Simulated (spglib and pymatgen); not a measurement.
Total pair distribution g(r) of the ideal crystal, all pairs weighted alike, broadened by a Gaussian of σ = 0.08 Å:

(r (Å), g(r)): (2.2, 0.00); (2.3, 0.01); (2.4, 0.35); (2.5, 2.15); (2.6, 4.15); (2.7, 3.91); (2.8, 2.85); (2.9, 1.76); (3.0, 0.65); (3.1, 0.68); (3.2, 1.27); (3.3, 1.20); (3.4, 1.00); (3.5, 0.44); (3.6, 0.08); (3.7, 0.12); (3.8, 0.12); (3.9, 0.04); (4.0, 0.08); (4.1, 0.19); (4.2, 0.59); (4.3, 1.57); (4.4, 2.50); (4.5, 2.27); (4.6, 1.01); (4.7, 0.36); (4.8, 0.64); (4.9, 1.11); (5.0, 1.57); (5.1, 1.72); (5.2, 1.41); (5.3, 1.11); (5.4, 1.15); (5.5, 1.19); (5.6, 0.87); (5.7, 0.47); (5.8, 0.64); (5.9, 1.00); (6.0, 0.86)

Task: Which structure gives this pair distribution?
(A) Pm3Pr, I4/mmm (No. 139), a = b = 5.2069 Å, c = 10.3480 Å, α = β = γ = 90.00°
(B) Pr2Zn17, P6₃/mmc (No. 194), a = b = 8.9622 Å, c = 8.7661 Å, α = β = 90.00°, γ = 120.00°
(C) ZnS, R3m, hexagonal axes (No. 160), a = b = 3.8083 Å, c = 56.0308 Å, α = β = 90.00°, γ = 120.00°
(D) ZnS, P3m1 (No. 156), a = b = 3.8079 Å, c = 49.8181 Å, α = β = 90.00°, γ = 120.00°

Result: B, Pr2Zn17, P6₃/mmc (No. 194), a = b = 8.9622 Å, c = 8.7661 Å, α = β = 90.00°, γ = 120.00°

Other candidates: Pm3Pr, DFT-relaxed, Materials Project mp-1186526; ZnS, DFT-relaxed, Materials Project mp-555779; ZnS, DFT-relaxed, Materials Project mp-555280.

The structure is the DFT-relaxed one (GGA, GGA+U or r2SCAN) of Materials Project entry mp-976812. (spglib and pymatgen; tolerance 0.01 Å.)
